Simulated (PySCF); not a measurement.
Gas-phase reaction: AlHCl₂ + AlH = 2 AlCl + H₂

Energies from PySCF, thermal terms from the rigid-rotor harmonic-oscillator model, ideal gas at 1 bar. † marks an energy on the PBE0/def2-TZVP geometry and frequencies. MP2 freezes the core. All species are closed-shell singlets. AlHCl₂: computed as isolated molecules; such fragments, hydroxides, amides, oligomers or adducts are transient or little studied in the gas. MP2 isn't extrapolated to the basis-set limit.

BLYP/def2-TZVP† gives ΔH°(298 K) = -21 kJ.

### Question
What do MP2/def2-TZVPP†, ωB97X-V/def2-TZVP†, r2SCAN/def2-TZVP† give?

### Answer
MP2/def2-TZVPP†: 11 kJ; ωB97X-V/def2-TZVP†: 21 kJ; r2SCAN/def2-TZVP†: 17 kJ. For scale, ΔH°(298 K) is -21 kJ at this level, -4 kJ at ωB97M-V/def2-TZVP†, and runs from -21 to 182 kJ over the 20 levels computed.
